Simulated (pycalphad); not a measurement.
CALPHAD calculation (pycalphad, COST 507 light-alloy database (1999)), 1 atm. The data set is of 1999 and partly superseded. Amounts are mole fractions of atoms. Diffusion is slow at the low end, where real alloys seldom reach equilibrium.

Problem. Give the equilibrium state of Ti-35.96Al (wt.%) at 500 K.

Solution. ALTI, fraction 0.997, with 36.0 Al wt.%; ALM_D019, fraction 0.003, with 20.7 Al wt.%.

Problem. Give the equilibrium state of Ti-35.96Al (wt.%) at 1750 K.

Solution. 
```
T = 1750.00 K, P = 101325 Pa, N = 1 mol of atoms
G = -124220 J/mol, H = 20975 J/mol, S = 82.97 J/(mol K)  (SER reference)
chemical potentials (J/mol): Ti -126257, Al -122175
phase             fraction      x(Ti)      x(Al)
HCP_A3              0.6454     0.5204     0.4796
LIQUID              0.3546     0.4656     0.5344
```

Database names, with the compositions (at.%) that they take in these runs: ALTI: Al 50-54 Ti 46-50; ALM_D019: Ti 68 Al 32. HCP_A3 is hcp.
